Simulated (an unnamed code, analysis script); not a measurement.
**Stoner picture of MnSb**

The structure is hexagonal, space group P6_3/mmc (No. 194). Conventional cell: a = 4.150 Å, b = 4.150 Å, c = 5.780 Å, α = 90.00°, β = 90.00°, γ = 120.00°. Mn has 6 Sb at 2.80 Å and 2 Mn at 2.89 Å nearest. Sb has 6 Mn at 2.80 Å nearest. Farther neighbours are not listed.

```xyz
4
Lattice="4.1500 0.0000 0.0000 -2.0750 3.5940 0.0000 0.0000 0.0000 5.7800" Properties=species:S:1:pos:R:3 pbc="T T T"
Mn    0.0000    0.0000    0.0000
Mn    0.0000    0.0000    2.8900
Sb    0.0000    2.3960    1.4450
Sb    2.0750    1.1980    4.3350
```

* method: PBE, PAW set soft_2; collinear runs at fixed total moment and in a field on the spins (and 4 further levels or steps)
* program: the unnamed code and analysis script 1
* settings of one run: cutoff 420 eV, 11×11×7 k-mesh, Fermi-Dirac occupations, smearing width 0.05 eV
* notes: The database entry behind the starting cell differs from later determinations by our own check (a about 0.5 % long). The program’s warnings: given order left, look outside group and minimisation memory short. Among the fixed moments, E(M) falls 2001 meV below the state without spin and is lowest near 6.811 μB on this grid.
* state of the free run: ferromagnetic
* net moment of the free run: 6.74 μB
* energy of the free run from the state without spin: -2002 meV a cell
* lowest of the fixed moments tried: M = 6.811 μB, -2001 meV
* dM/dB between 0 and 300 T: 0.158 μB a cell per 1000 T

At this level the system is magnetic: the free run keeps 3.45 μB on the largest site. No other order was typed. The free run, at 6.74 μB, lies 2002 meV under the state without spin and so below every fixed moment tried: the minimum falls between two of them.

Measured cost of this study's runs, whether or not they are used above (unnamed code, MnSb, 4 atoms, cutoff 420 eV), on shared hosts:

| run | level | k-mesh | hardware | runs | wall time |
| --- | --- | --- | --- | --- | --- |
| SCF | PBE, spin-polarised | 10×10×6 | 1 thread of Arm Neoverse V2 | 1 | 31 s |
| SCF, from a saved state | PBE, spin-polarised | 11×11×7 | 2 threads of Arm Neoverse V2 | 1 | 9.6 s |
| SCF | PBE | 11×11×7 | 1 thread of Arm Neoverse V2 | 2 | 7.5 to 7.8 s each |
| SCF | PBE, spin-polarised | 11×11×7 | 1 thread of Arm Neoverse V2 | 13 | 28 s to 7.5 min each |

Each time is that of one step. Some steps read the files of earlier runs, which need not all be listed here.

[Logs and program files are shortened in this print: banners, set-up blocks, solver, clock and traceback lines can be left out without a mark of their own.]

[Logs are printed without paths, hosts, clocks, repeated set-up lines and the standing remarks that a program may print on its own settings, such as how far it seeks lower states.]

[Hosts, paths, dates, database ids (printed as entryN), source tags and the programs' standing remarks are cut or masked in the printed files.]
